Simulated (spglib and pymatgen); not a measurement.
Space group P6/mmm (No. 191); a = b = 4.991 Å, c = 6.854 Å, α = β = 90.00°, γ = 120.00°

| atom | site | symmetry | x | y | z |
|---|---|---|---|---|---|
| Ho | 1b | 6/mmm | 0.0000 | 0.0000 | 0.5000 |
| Ho | 1a | 6/mmm | 0.0000 | 0.0000 | 0.0000 |
| Co | 6i | 2mm | 0.5000 | 0.5000 | 0.2122 |
| Co | 2d | -6m2 | 0.3333 | 0.6667 | 0.5000 |
| B | 2c | -6m2 | 0.3333 | 0.6667 | 0.0000 |

Question: Expand the sites to the full conventional cell.

Answer: 12 atoms, in fractional coordinates:

```tsv
atom	x	y	z
Ho	0.0000	0.0000	0.5000
Ho	0.0000	0.0000	0.0000
Co	0.0000	0.5000	0.2122
Co	0.0000	0.5000	0.7878
Co	0.5000	0.0000	0.2122
Co	0.5000	0.0000	0.7878
Co	0.5000	0.5000	0.2122
Co	0.5000	0.5000	0.7878
Co	0.3333	0.6667	0.5000
Co	0.6667	0.3333	0.5000
B	0.3333	0.6667	0.0000
B	0.6667	0.3333	0.0000
```

Coordinates from mp-1103652 of the Materials Project (computed, not measured). Worked out with spglib and pymatgen to 0.01 Å.
